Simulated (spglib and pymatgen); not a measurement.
## Li$_{2}$ZnCu$_{3}$: one structure

A powder of Li2ZnCu3 is trigonal.

Simulated powder pattern, Cu Kα1, λ = 1.54056 Å (kinematic, ideal powder, no thermal factors, no anomalous dispersion; the 18 strongest lines at most, above 1 %, up to 2θ = 90°):

```csv
2θ (°),I/Imax (%)
22.03,33
22.33,100
43.09,22
43.42,42
43.59,19
44.93,22
45.58,64
52.94,37
57.61,7.1
58.02,6.2
58.43,13
70.80,8.9
71.04,8.7
77.69,13
78.63,12
81.82,4.6
82.29,4.6
82.98,4.5
```

What lattice and cell parameters give these lines?

Centring R, a = b = 4.863 Å, c = 12.095 Å, α = β = 90.00°, γ = 120.00°. Lines: 22.03° (0003), 22.33° (1 0 -1 1), 43.09° (0 1 -1 5), 43.42° (1 1 -2 3), 43.59° (0 2 -2 1), 44.93° (0006), 45.58° (2 0 -2 2), 52.94° (0 2 -2 4), 57.61° (1 0 -1 7), 58.02° (2 0 -2 5), 58.43° (2 1 -3 1), 70.80° (1 2 -3 5), 71.04° (3 0 -3 3)+(0 3 -3 3), 77.69° (2 0 -2 8), 78.63° (2 2 -4 0), 81.82° (1 1 -2 9), 82.29° (2 1 -3 7), 82.98° (1 3 -4 1). The structure behind the pattern has space group R-3m, hexagonal axes (No. 166); the lines alone need not fix it.

The structure is the DFT-relaxed one (GGA, GGA+U or r2SCAN) of Materials Project entry mp-1222617. Analysis: spglib and pymatgen, 0.01 Å.
